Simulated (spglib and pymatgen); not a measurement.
**KEuPO$_{4}$ in Pnma**

```cif
data_Eu4K4O16P4
_chemical_formula_sum 'K4 Eu4 P4 O16'
_space_group_name_H-M_alt 'Pnma'
_space_group_IT_number 62
_space_group_name_Hall '-P 2ac 2n'
_cell_length_a 7.42693
_cell_length_b 5.62253
_cell_length_c 9.77676
_cell_angle_alpha 90.000
_cell_angle_beta 90.000
_cell_angle_gamma 90.000
loop_
_atom_site_label
_atom_site_type_symbol
_atom_site_symmetry_multiplicity
_atom_site_Wyckoff_symbol
_atom_site_fract_x
_atom_site_fract_y
_atom_site_fract_z
_atom_site_occupancy
K1 K 4 c 0.15755 0.25000 0.58160 1
Eu1 Eu 4 c 0.00287 0.25000 0.19490 1
P1 P 4 c 0.22490 0.25000 0.91511 1
O1 O 4 c 0.30810 0.25000 0.06237 1
O2 O 4 c 0.01631 0.25000 0.92710 1
O3 O 8 d 0.21375 0.52221 0.33660 1
```

How many optical modes are there at Γ, of which symmetry, and which show in IR and Raman spectra?

Point group mmm, 28 atoms in the primitive cell, 84 modes. Γ = 13Ag + 8B1g + 13B2g + 8B3g + 8Au + 13B1u + 8B2u + 13B3u. Acoustic: B1u + B2u + B3u. IR active: 12B1u + 7B2u + 12B3u. Raman active: 13Ag + 8B1g + 13B2g + 8B3g. Silent: 8Au. (Labels as in phonopy's character tables, standard setting.)

State what symmetry allows for the dielectric, piezoelectric and elastic tensors.


```
Item                                                                                   Result
------------------------  -------------------------------------------------------------------
Point group                                                                               mmm
Centre of inversion                                                                       yes
Chiral (Sohncke) group                                                                     no
Spontaneous polarisation                                                            forbidden
Dielectric tensor                                       3 independent; non-zero ε11, ε22, ε33
Piezoelectric tensor                                                                 all zero
Elastic tensor            9 independent; non-zero C11, C12, C13, C22, C23, C33, C44, C55, C66
```

(Cartesian frame: a along x, b in the xy plane; Voigt indices.)

Coordinates from mp-18045 of the Materials Project (computed, not measured). Worked out with spglib and pymatgen to 0.01 Å.
